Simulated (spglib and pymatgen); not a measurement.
**SmCo3P2 in Pmmn**

Space group Pmmn, origin choice 1 (No. 59); a = 3.7456 Å, b = 10.6155 Å, c = 12.2957 Å, α = β = γ = 90.00°

```tsv
atom	site	symmetry	x	y	z
Sm	2b	mm2	0.5000	0.0000	0.4764
Sm	4e	m..	0.5000	0.1837	0.2056
Co	2a	mm2	0.0000	0.0000	0.8415
Co	2a	mm2	0.0000	0.0000	0.2967
Co	2b	mm2	0.5000	0.0000	0.0136
Co	4e	m..	0.0000	0.1665	0.0056
Co	4e	m..	0.0000	0.2040	0.5687
Co	4e	m..	0.0000	0.3805	0.2917
P	2a	mm2	0.0000	0.0000	0.1158
P	2a	mm2	0.0000	0.0000	0.6569
P	4e	m..	0.0000	0.1920	0.3853
P	4e	m..	0.0000	0.3497	0.1055
```

Q: Decompose the zone-centre vibrations into irreducible representations and say which are IR or Raman active.

A: Point group mmm, 36 atoms in the primitive cell, 108 modes. Γ = 18Ag + 6B1g + 12B2g + 18B3g + 6Au + 18B1u + 18B2u + 12B3u. Acoustic: B1u + B2u + B3u. IR active: 17B1u + 17B2u + 11B3u. Raman active: 18Ag + 6B1g + 12B2g + 18B3g. Silent: 6Au. (Labels as in phonopy's character tables, standard setting.)

The structure is the DFT-relaxed one (GGA, GGA+U or r2SCAN) of Materials Project entry mp-1199867. By spglib and pymatgen, symprec 0.01 Å.
